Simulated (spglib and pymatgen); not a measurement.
# Ba$_{2}$CoSi$_{2}$O$_{7}$: a form to analyse

```yaml
crystal:
  lattice:
    - [8.31916, 0.00000, 0.00000]
    - [0.00000, 8.31916, 0.00000]
    - [0.00000, 0.00000, 5.48560]
  atoms:
    - { symbol: Ba, position: [0.83420, 0.33420, 0.00930] }
    - { symbol: Ba, position: [0.33420, 0.16580, 0.99070] }
    - { symbol: Ba, position: [0.16580, 0.66580, 0.00930] }
    - { symbol: Ba, position: [0.66580, 0.83420, 0.99070] }
    - { symbol: Co, position: [0.50000, 0.50000, 0.50000] }
    - { symbol: Co, position: [0.00000, 0.00000, 0.50000] }
    - { symbol: Si, position: [0.86370, 0.63630, 0.54140] }
    - { symbol: Si, position: [0.63630, 0.13630, 0.45860] }
    - { symbol: Si, position: [0.13630, 0.36370, 0.54140] }
    - { symbol: Si, position: [0.36370, 0.86370, 0.45860] }
    - { symbol: O, position: [0.00000, 0.50000, 0.63890] }
    - { symbol: O, position: [0.50000, 0.00000, 0.36110] }
    - { symbol: O, position: [0.86090, 0.63910, 0.24640] }
    - { symbol: O, position: [0.63910, 0.13910, 0.75360] }
    - { symbol: O, position: [0.13910, 0.36090, 0.24640] }
    - { symbol: O, position: [0.36090, 0.86090, 0.75360] }
    - { symbol: O, position: [0.92190, 0.80420, 0.67680] }
    - { symbol: O, position: [0.80420, 0.07810, 0.32320] }
    - { symbol: O, position: [0.07810, 0.19580, 0.67680] }
    - { symbol: O, position: [0.19580, 0.92190, 0.32320] }
    - { symbol: O, position: [0.57810, 0.30420, 0.32320] }
    - { symbol: O, position: [0.30420, 0.42190, 0.67680] }
    - { symbol: O, position: [0.42190, 0.69580, 0.32320] }
    - { symbol: O, position: [0.69580, 0.57810, 0.67680] }
```

Q: Give the reciprocal lattice vectors (with 2π) and the volume of the Brillouin zone.

A: rows in 1/Å:
```
0.7553  0.0000  0.0000
0.0000  0.7553  0.0000
0.0000  0.0000  1.1454
```

Zone volume 0.6534 Å⁻³.

Q: Reduce the Γ-centred 6×6×8 Monkhorst–Pack mesh by symmetry and time reversal: how many points are left?

A: 50 of 288.

The structure is the DFT-relaxed one (GGA, GGA+U or r2SCAN) of Materials Project entry mp-510015. Worked out with spglib and pymatgen to 0.01 Å.
